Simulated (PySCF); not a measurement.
Gas-phase reaction: (CH₃)₃SiH + 2 SiH = 3 H₂CSiH₂

Energies from PySCF, thermal terms from the rigid-rotor harmonic-oscillator model, ideal gas at 1 bar. † marks an energy on the PBE0/def2-TZVP geometry and frequencies; other levels use their own. Open shells (unrestricted): SiH (multiplicity 2); the rest are closed-shell singlets. Spin-orbit splitting is ignored; it lowers the true energy and changes the entropy of SiH. H₂CSiH₂: computed as isolated molecules; such fragments, hydroxides, amides, oligomers or adducts are transient or little studied in the gas.

ωB97M-V/def2-TZVP† gives ΔH°(298 K) = 2 kJ.

**Question.** What do ωB97X-V/def2-TZVP†, PBE0/def2-TZVP, PBE/def2-TZVP† give?

**Answer.** ωB97X-V/def2-TZVP†: 10 kJ; PBE0/def2-TZVP: 9 kJ; PBE/def2-TZVP†: -29 kJ. For scale, ΔH°(298 K) is 2 kJ at this level, 10 kJ at ωB97X-V/def2-TZVP†, and runs from -156 to 173 kJ over the 18 levels computed.
